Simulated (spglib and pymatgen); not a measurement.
Simulated powder pattern, Cu Kα, λ = 1.54184 Å (kinematic, ideal powder, no thermal factors, no anomalous dispersion; the 14 strongest lines at most, above 1 %, up to 2θ = 90°):

```csv
2θ (°),I/Imax (%)
26.00,100
43.82,29
53.47,7.4
58.73,8.8
76.09,6.2
82.00,10.0
83.43,2.4
84.88,1.5
```

Question: Pick the candidate that matches the pattern.
A) BN, P6₃/mmc (No. 194), a = b = 2.5019 Å, c = 6.8546 Å, α = β = 90.00°, γ = 120.00°
B) BN, R3m, hexagonal axes (No. 160), a = b = 2.5022 Å, c = 10.1188 Å, α = β = 90.00°, γ = 120.00°
C) BN, P6₃mc (No. 186), a = b = 2.5539 Å, c = 4.2268 Å, α = β = 90.00°, γ = 120.00°
D) BN, F-43m (No. 216), a = b = c = 3.6260 Å, α = β = γ = 90.00°

Answer: A, BN, P6₃/mmc (No. 194), a = b = 2.5019 Å, c = 6.8546 Å, α = β = 90.00°, γ = 120.00°

Other candidates: BN, DFT-relaxed, Materials Project mp-13150; BN, DFT-relaxed, Materials Project mp-1639; BN, DFT-relaxed, Materials Project mp-2653.

The structure is the DFT-relaxed one (GGA, GGA+U or r2SCAN) of Materials Project entry mp-629015. Worked out with spglib and pymatgen to 0.01 Å.
